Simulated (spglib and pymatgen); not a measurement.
**TmBrO structure problem**

```yaml
crystal:
  lattice:
    - [3.76460, 0.00000, 0.00000]
    - [0.00000, 3.76460, 0.00000]
    - [0.00000, 0.00000, 8.51676]
  atoms:
    - { symbol: Tm, position: [0.00000, 0.50000, 0.12923] }
    - { symbol: Tm, position: [0.50000, 0.00000, 0.87077] }
    - { symbol: Br, position: [0.00000, 0.50000, 0.67637] }
    - { symbol: Br, position: [0.50000, 0.00000, 0.32363] }
    - { symbol: O, position: [0.00000, 0.00000, 0.00000] }
    - { symbol: O, position: [0.50000, 0.50000, 0.00000] }
```

Q: Give the reciprocal lattice vectors (with 2π) and the volume of the Brillouin zone.

A: rows in 1/Å:
```
1.6690  0.0000  0.0000
0.0000  1.6690  0.0000
0.0000  0.0000  0.7377
```

Zone volume 2.055 Å⁻³.

Q: How many irreducible k-points remain of a Γ-centred 10×10×4 mesh, with time reversal?

A: 63 of 400.

Coordinates from mp-754969 of the Materials Project (computed, not measured). (spglib and pymatgen; tolerance 0.01 Å.)
